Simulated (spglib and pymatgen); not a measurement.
Sr$_{2}$LuNbO$_{6}$: a form to analyse

```cif
data_Lu2Nb2O12Sr4
_chemical_formula_sum 'Sr4 Lu2 Nb2 O12'
_space_group_name_H-M_alt 'P21/c'
_space_group_IT_number 14
_space_group_name_Hall '-P 2ybc'
_cell_length_a 5.85405
_cell_length_b 5.85254
_cell_length_c 10.13071
_cell_angle_alpha 90.000
_cell_angle_beta 125.154
_cell_angle_gamma 90.000
loop_
_space_group_symop_operation_xyz
  'x, y, z'
  '-x, -y, -z'
  '-x, y+1/2, -z+1/2'
  'x, -y+1/2, z+1/2'
loop_
_atom_site_label
_atom_site_type_symbol
_atom_site_symmetry_multiplicity
_atom_site_Wyckoff_symbol
_atom_site_fract_x
_atom_site_fract_y
_atom_site_fract_z
_atom_site_occupancy
Sr1 Sr 4 e 0.25564 0.02558 0.25272 1
Lu1 Lu 2 c 0.00000 0.00000 0.50000 1
Nb1 Nb 2 b 0.50000 0.50000 0.50000 1
O1 O 4 e 0.33505 0.28020 0.03450 1
O2 O 4 e 0.26467 0.79639 0.03982 1
O3 O 4 e 0.18843 0.48594 0.26038 1
```

**Question.** Treat the ions as point charges Sr +2, Lu +3, Nb +5, O -2: what are the Madelung potentials and the lattice sum per formula unit?

**Answer.** Ewald energy -352.39 eV per Sr2LuNbO6 (-34000 kJ/mol). Potentials: Sr (4e) -19.69 V, Lu (2c) -33.42 V, Nb (2b) -50.50 V, O (4e at 0.335, 0.280, 0.034) 22.74 V, O (4e at 0.265, 0.796, 0.040) 22.75 V, O (4e at 0.188, 0.486, 0.260) 22.82 V (zero of potential: the cell average). This is the point-charge term alone, without repulsion, polarisation or covalency.

The structure is the DFT-relaxed one (GGA, GGA+U or r2SCAN) of Materials Project entry mp-1188959. (spglib and pymatgen; tolerance 0.01 Å.)
